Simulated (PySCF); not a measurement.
Gas-phase reaction: InH₃ + 3 Br₂ ⇌ InBr₃ + 3 HBr

Method: PySCF energies (xtb for GFN2) plus ideal-gas RRHO corrections (1 bar). † marks an energy on the PBE0/def2-TZVP geometry and frequencies; other levels use their own. MP2 freezes the core. All species are closed-shell singlets. B3LYP is the form with VWN-RPA correlation. In: scalar-relativistic def2 core potential, no spin-orbit coupling. Br: all electrons, no relativistic terms. InH₃: computed as isolated molecules; such fragments, hydroxides, amides, oligomers or adducts are transient or little studied in the gas. MP2 isn't extrapolated to the basis-set limit; its ΔH°(298 K) is -764.4 kJ in def2-SVP and -726.1 kJ in def2-TZVPP. The harmonic model lacks anharmonicity and excited electronic states, which grow with temperature; levels with a mode under 35 cm⁻¹ are left out. Soft modes under 120 cm⁻¹ make the harmonic entropy rough for InBr₃.

ΔH° and ΔS° at 298 K: B3LYP/def2-TZVP† -633 kJ, 6 J/K; BLYP/def2-TZVP† -602 kJ, 6 J/K; GFN2-xTB -502 kJ, 10 J/K; MP2/def2-SVP† -764 kJ, 6 J/K; PBE/def2-TZVP† -617 kJ, 6 J/K; PBE0/def2-SVP† -677 kJ, 6 J/K.

Q: With the heat capacities included, give log10 K (1 bar) at 500, 1000, 1400, 1800, 2000 K from B3LYP/def2-TZVP†, BLYP/def2-TZVP†, GFN2-xTB, MP2/def2-SVP†, PBE/def2-TZVP†, PBE0/def2-SVP†.

A: 
```tsv
T (K)	B3LYP/def2-TZVP†	BLYP/def2-TZVP†	GFN2-xTB	MP2/def2-SVP†	PBE/def2-TZVP†	PBE0/def2-SVP†
500	66.5	63.3	53.0	80.2	64.9	71.1
1000	33.5	31.9	26.8	40.4	32.7	35.8
1400	24.1	22.9	19.3	29.0	23.5	25.7
1800	18.8	17.9	15.1	22.6	18.4	20.1
2000	17.0	16.2	13.6	20.4	16.6	18.1
```
